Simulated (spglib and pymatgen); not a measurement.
# LiAl in P6₃/mmc

```cif
data_Al4Li4
_chemical_formula_sum 'Li4 Al4'
_space_group_name_H-M_alt 'P63/mmc'
_space_group_IT_number 194
_space_group_name_Hall '-P 6c 2c'
_cell_length_a 4.46800
_cell_length_b 4.46800
_cell_length_c 8.60410
_cell_angle_alpha 90.000
_cell_angle_beta 90.000
_cell_angle_gamma 120.000
loop_
_atom_site_label
_atom_site_type_symbol
_atom_site_symmetry_multiplicity
_atom_site_Wyckoff_symbol
_atom_site_fract_x
_atom_site_fract_y
_atom_site_fract_z
_atom_site_occupancy
Li1 Li 4 f 0.66667 0.33333 0.08362 1
Al1 Al 2 b 0.00000 0.00000 0.25000 1
Al2 Al 2 c 0.33333 0.66667 0.25000 1
```

### Question
Decompose the zone-centre vibrations into irreducible representations and say which are IR or Raman active.

### Answer
Point group 6/mmm, 8 atoms in the primitive cell, 24 modes. Γ = A1g + 3B1g + E1g + 3E2g + 3A2u + B2u + 3E1u + E2u. Acoustic: A2u + E1u. IR active: 2A2u + 2E1u. Raman active: A1g + E1g + 3E2g. Silent: 3B1g + B2u + E2u. (Labels as in phonopy's character tables, standard setting.)

The structure is the DFT-relaxed one (GGA, GGA+U or r2SCAN) of Materials Project entry mp-1079240. By spglib and pymatgen, symprec 0.01 Å.
